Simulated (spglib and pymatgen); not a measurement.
LaEuAl4: one structure

An unreduced description of a crystal follows.

```
LaEuAl4
1.0
    8.08481     4.04240     4.04240
    0.00000     8.08481     0.00000
    0.00000     4.04240     4.04240
Al Eu La
8 2 2
Direct
  0.71486   0.82458   0.87770
  0.21486   0.32458   0.37770
  0.46490   0.57462   0.12766
  0.96490   0.07462   0.62766
  0.46490   0.07454   0.62774
  0.21486   0.32458   0.87778
  0.71486   0.82458   0.37778
  0.96490   0.57454   0.12774
  0.83988   0.32458   0.00272
  0.33988   0.82458   0.50272
  0.58988   0.32458   0.75272
  0.08988   0.82458   0.25272
```

**Question.** Determine the space group and list the independent atoms.

**Answer.** Cubic, point group -43m, Pearson symbol cF24; the primitive cell holds 6 atoms. Sites, in one of the equivalent choices of origin:

Space group F-43m (No. 216); a = 8.0848 Å, b = 8.0848 Å, c = 8.0848 Å, α = 90.00°, β = 90.00°, γ = 90.00°

```tsv
atom	site	symmetry	x	y	z
La	4d	-43m	0.7500	0.7500	0.7500
Eu	4b	-43m	0.5000	0.5000	0.5000
Al	16e	.3m	0.1250	0.1250	0.1250
```

The structure is the DFT-relaxed one (GGA, GGA+U or r2SCAN) of Materials Project entry mp-1223023. Worked out with spglib and pymatgen to 0.01 Å.
